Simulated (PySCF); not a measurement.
Gas-phase reaction: 2 C3H5 (allyl) + C3H8 → 3 C3H6 (propylene)

Computed with PySCF and rigid-rotor harmonic-oscillator thermochemistry at 1 bar. The comparison is the NASA 1993 polynomial table, which mixes measured and estimated data. S°(298 K) at PBE0/def2-TZVP differs from the NASA 1993 table for C3H5 (allyl) (-17 J/mol/K); whether the harmonic model or the table's entry is off was not settled. † marks an energy on the PBE0/def2-TZVP geometry and frequencies. Open shells (unrestricted): C3H5 (allyl) (multiplicity 2); the rest are closed-shell singlets. The harmonic model lacks anharmonicity and excited electronic states, which grow with temperature; levels with a mode under 35 cm⁻¹ are left out. Internal rotation in C3H8, C3H6 (propylene) is treated as a harmonic vibration of one conformer, which makes the entropy rough. The table's entry may be an old estimate for C3H5 (allyl) (not checked at source).

| level | ΔH°(298 K), kJ | minus table | ΔG°(1600 K), kJ |
|---|---|---|---|
| table | -174.2 | - | -131.8 |
| BLYP/def2-TZVP† | -151.3 | 22.9 | -157.6 |
| M06-2X/def2-TZVP† | -174.6 | -0.4 | -180.9 |
| PBE/def2-TZVP† | -149.9 | 24.3 | -156.2 |
| PBE0/def2-QZVP† | -139.5 | 34.7 | -145.8 |
| PBE0/def2-SVP† | -135.0 | 39.2 | -141.3 |
| r2SCAN/def2-TZVP† | -116.8 | 57.4 | -123.1 |
| ωB97M-V/def2-TZVP† | -167.3 | 6.9 | -173.6 |
